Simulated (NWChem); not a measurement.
System: CH$_{6}$FNSi; SMILES N([SiH2]F)C

```xyz
10

Si    -0.4892    -0.6844    -0.1380
F      0.7542    -1.6835     0.2101
N     -0.2917     0.9143     0.4292
C      0.5237     1.9408    -0.1782
H     -0.5722    -0.6536    -1.6225
H     -1.6826    -1.2625     0.5337
H     -0.5689     1.1166     1.3837
H      0.0210     2.9226    -0.1584
H      1.5129     2.0587     0.3009
H      0.7039     1.6952    -1.2364
```
Atoms are numbered in this order, from 1.

Computed with NWChem. Pople sets run with spherical d functions. All runs use the structure optimised with PBE0/def2-SVP. Vzz is the largest principal value of the second derivative of the potential at the nucleus (NWChem prints the opposite sign); η is the asymmetry. Non-relativistic.

```
level                Vzz N3 (a.u.)  η N3  relative time
-------------------  -------------  ----  -------------
B3LYP/def2-SVP              -0.974  0.40              1
B3LYP/cc-pVTZ               -0.962  0.43              6
CAM-B3LYP/def2-TZVP         -0.947  0.44             30
CAM-B3LYP/6-31G*            -0.939  0.41              2
```

Times are rough ratios from one shared machine.
